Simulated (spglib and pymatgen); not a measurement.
This cell was written in a non-standard basis with a shifted origin.

```cif
data_Eu4Pd8
_chemical_formula_sum 'Eu4 Pd8'
_space_group_name_H-M_alt 'P 1'
_space_group_IT_number 1
_cell_length_a 5.49493
_cell_length_b 9.51748
_cell_length_c 5.49493
_cell_angle_alpha 90.000
_cell_angle_beta 90.000
_cell_angle_gamma 54.736
loop_
_space_group_symop_operation_xyz
  'x, y, z'
loop_
_atom_site_label
_atom_site_type_symbol
_atom_site_fract_x
_atom_site_fract_y
_atom_site_fract_z
_atom_site_occupancy
Eu1 Eu 0.33590 0.71819 0.53208 1
Eu2 Eu 0.33590 0.21819 0.03208 1
Eu3 Eu 0.08590 0.96819 0.03208 1
Eu4 Eu 0.08590 0.46819 0.53208 1
Pd1 Pd 0.21090 0.09319 0.53208 1
Pd2 Pd 0.71090 0.34319 0.78208 1
Pd3 Pd 0.71090 0.59319 0.03208 1
Pd4 Pd 0.71090 0.84319 0.28208 1
Pd5 Pd 0.71090 0.09319 0.53208 1
Pd6 Pd 0.21090 0.59319 0.03208 1
Pd7 Pd 0.71090 0.84319 0.78208 1
Pd8 Pd 0.71090 0.34319 0.28208 1
```

**Question.** Find the space group, the conventional cell and the occupied Wyckoff positions.

**Answer.** Cubic, point group m-3m, Pearson symbol cF24, cubic Laves (MgCu2 type) structure; the primitive cell holds 6 atoms. Sites, in one of the equivalent choices of origin:

Space group Fd-3m, origin choice 1 (No. 227); a = b = c = 7.771 Å, α = β = γ = 90.00°

```json
[
 {"atom": "Eu", "site": "8a", "symmetry": "-43m", "x": "0.0000", "y": "0.0000", "z": "0.0000"},
 {"atom": "Pd", "site": "16d", "symmetry": ".-3m", "x": "0.6250", "y": "0.6250", "z": "0.6250"}
]
```

The structure is the DFT-relaxed one (GGA, GGA+U or r2SCAN) of Materials Project entry mp-1854. Worked out with spglib and pymatgen to 0.01 Å.
